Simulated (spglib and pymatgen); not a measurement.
Space group P6₃mc (No. 186); a = b = 6.3826 Å, c = 10.4049 Å, α = β = 90.00°, γ = 120.00°

```tsv
atom	site	symmetry	x	y	z
Ba	2b	3m.	0.6667	0.3333	0.4772
Ho	2b	3m.	0.3333	0.6667	0.3735
Co	6c	.m.	0.3391	0.1695	0.1837
Co	2a	3m.	0.0000	0.0000	0.4389
O	6c	.m.	0.1678	0.3356	0.4991
O	2a	3m.	0.0000	0.0000	0.2404
O	6c	.m.	0.5080	0.0160	0.2565
```

Problem. List the spots of the zero-order Laue zone for the beam along [100].

Solution. one of each Friedel pair, out to 0.46 1/Å (kinematic intensities, thin crystal, no double diffraction; above 0.5 % of the strongest):

```json
[
 {"hkl": "010", "g (1/Å)": "0.181", "d (Å)": "5.527", "I (%)": "2.0"},
 {"hkl": "002", "g (1/Å)": "0.192", "d (Å)": "5.202", "I (%)": "11"},
 {"hkl": "012", "g (1/Å)": "0.264", "d (Å)": "3.788", "I (%)": "5.9"},
 {"hkl": "0 1 -2", "g (1/Å)": "0.264", "d (Å)": "3.788", "I (%)": "5.9"},
 {"hkl": "013", "g (1/Å)": "0.340", "d (Å)": "2.938", "I (%)": "46"},
 {"hkl": "0 1 -3", "g (1/Å)": "0.340", "d (Å)": "2.938", "I (%)": "46"},
 {"hkl": "020", "g (1/Å)": "0.362", "d (Å)": "2.764", "I (%)": "8.0"},
 {"hkl": "021", "g (1/Å)": "0.374", "d (Å)": "2.671", "I (%)": "63"},
 {"hkl": "0 2 -1", "g (1/Å)": "0.374", "d (Å)": "2.671", "I (%)": "63"},
 {"hkl": "004", "g (1/Å)": "0.384", "d (Å)": "2.601", "I (%)": "100"},
 {"hkl": "022", "g (1/Å)": "0.410", "d (Å)": "2.441", "I (%)": "7.2"},
 {"hkl": "0 2 -2", "g (1/Å)": "0.410", "d (Å)": "2.441", "I (%)": "7.2"},
 {"hkl": "014", "g (1/Å)": "0.425", "d (Å)": "2.354", "I (%)": "4.0"},
 {"hkl": "0 1 -4", "g (1/Å)": "0.425", "d (Å)": "2.354", "I (%)": "4.0"},
 {"hkl": "023", "g (1/Å)": "0.463", "d (Å)": "2.161", "I (%)": "4.8"},
 {"hkl": "0 2 -3", "g (1/Å)": "0.463", "d (Å)": "2.161", "I (%)": "4.8"}
]
```

The structure is the DFT-relaxed one (GGA, GGA+U or r2SCAN) of Materials Project entry mp-17703. (spglib and pymatgen; tolerance 0.01 Å.)
